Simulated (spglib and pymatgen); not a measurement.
# Yb₄As₆Rh₇: a form to analyse

Data:

```
Yb4As6Rh7
1.0
   -4.17617     4.17617     4.17617
    4.17617    -4.17617     4.17617
    4.17617     4.17617    -4.17617
Yb As Rh
4 6 7
Direct
  0.50000   0.50000   0.50000
  0.50000   0.00000   0.00000
  0.00000   0.00000   0.50000
  0.00000   0.50000   0.00000
  0.67984   0.00000   0.67984
  0.32016   0.00000   0.32016
  0.00000   0.32016   0.32016
  0.00000   0.67984   0.67984
  0.67984   0.67984   0.00000
  0.32016   0.32016   0.00000
  0.50000   0.75000   0.25000
  0.50000   0.25000   0.75000
  0.75000   0.50000   0.25000
  0.25000   0.50000   0.75000
  0.25000   0.75000   0.50000
  0.75000   0.25000   0.50000
  0.00000   0.00000   0.00000
```

Q: Determine the space group and list the independent atoms.

A: Cubic, point group m-3m, Pearson symbol cI34; the primitive cell holds 17 atoms. Sites, in one of the equivalent choices of origin:

Space group Im-3m (No. 229); a = b = c = 8.352 Å, α = β = γ = 90.00°

```json
[
 {"atom": "Yb", "site": "8c", "symmetry": ".-3m", "x": "0.2500", "y": "0.2500", "z": "0.2500"},
 {"atom": "As", "site": "12e", "symmetry": "4m.m", "x": "0.0000", "y": "0.0000", "z": "0.3202"},
 {"atom": "Rh", "site": "12d", "symmetry": "-4m.2", "x": "0.0000", "y": "0.2500", "z": "0.5000"},
 {"atom": "Rh", "site": "2a", "symmetry": "m-3m", "x": "0.0000", "y": "0.0000", "z": "0.0000"}
]
```

The structure is the DFT-relaxed one (GGA, GGA+U or r2SCAN) of Materials Project entry mp-22062. Worked out with spglib and pymatgen to 0.01 Å.
